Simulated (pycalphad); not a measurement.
Phase fractions of Al-0.27Cr-2.89Mg (at.%)

CALPHAD calculation (pycalphad, COST 507 light-alloy database (1999)), 1 atm. These are 1990s assessments: newer ones move some temperatures and phases. The system is extrapolated from its subsystems; higher-order compounds may be missing. Phase fractions are per mole of atoms. Kinetics are ignored, which matters at the lower temperatures.

| T (K) | LIQUID | AL13CR2 | FCC_A1 | ALMG_BETA |
|---|---|---|---|---|
| 1000 | 1.000 | - | - | - |
| 950 | 0.990 | 0.010 | - | - |
| 900 | 0.111 | 0.005 | 0.884 | - |
| 850 | - | 0.009 | 0.991 | - |
| 800 | - | 0.013 | 0.987 | - |
| 750 | - | 0.016 | 0.984 | - |
| 700 | - | 0.018 | 0.982 | - |
| 650 | - | ___ | ___ | - |
| 600 | - | 0.020 | 0.980 | - |
| 550 | - | 0.020 | 0.980 | - |
| 500 | - | 0.020 | 0.980 | - |
| 450 | - | 0.020 | 0.980 | - |
| 400 | - | 0.020 | ___ | ___ |
| 350 | - | 0.020 | 0.931 | 0.048 |

### Question
Fill in the missing entries.

### Answer

- 650, AL13CR2: 0.019
- 650, FCC_A1: 0.981
- 400, FCC_A1: 0.953
- 400, ALMG_BETA: 0.027

Database names, with the compositions (at.%) that they take in these runs: AL13CR2: Al 87 Cr 13; ALMG_BETA: Al 61 Mg 39. FCC_A1 is fcc.
